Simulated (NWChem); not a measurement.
# C2H3ClO2Si; SMILES C=C1O[SiH](Cl)O1

```xyz
9

C     -0.6141     2.7743     0.0000
C     -0.1267     1.5408     0.0000
O      0.1892     0.7522    -1.0871
Si     0.6726    -0.4505     0.0000
Cl    -0.4597    -2.1368     0.0000
O      0.1892     0.7522     1.0871
H     -0.8126     3.2735    -0.9466
H     -0.8126     3.2735     0.9466
H      2.0960    -0.8273     0.0000
```
Atoms are numbered in this order, from 1.

Program: NWChem. Pople sets run with spherical d functions. The geometry was optimised at PBE0/def2-SVP. GIAO values for the isolated, static molecule; σ is the absolute isotropic shielding, δ = σ(reference) − σ with the isolated reference molecule computed at the same levels (13C: tetramethylsilane, 1H: tetramethylsilane, 17O: water, 29Si: tetramethylsilane).

For level B3LYP/6-31G*:

- δ C1 (ppm) = 59.0
- δ C2 (ppm) = 154.3
- δ O3 (ppm) = 159.7
- δ Si4 (ppm) = 19.3
- σ Cl5 (ppm) = 837.4
- δ H7 (ppm) = 3.21

### Question
What are these values for level B3LYP/6-311G**?

### Answer
- δ C1 (ppm): 64.3
- δ C2 (ppm): 172.5
- δ O3 (ppm): 204.0
- δ Si4 (ppm): 7.7
- σ Cl5 (ppm): 803.2
- δ H7 (ppm): 3.63
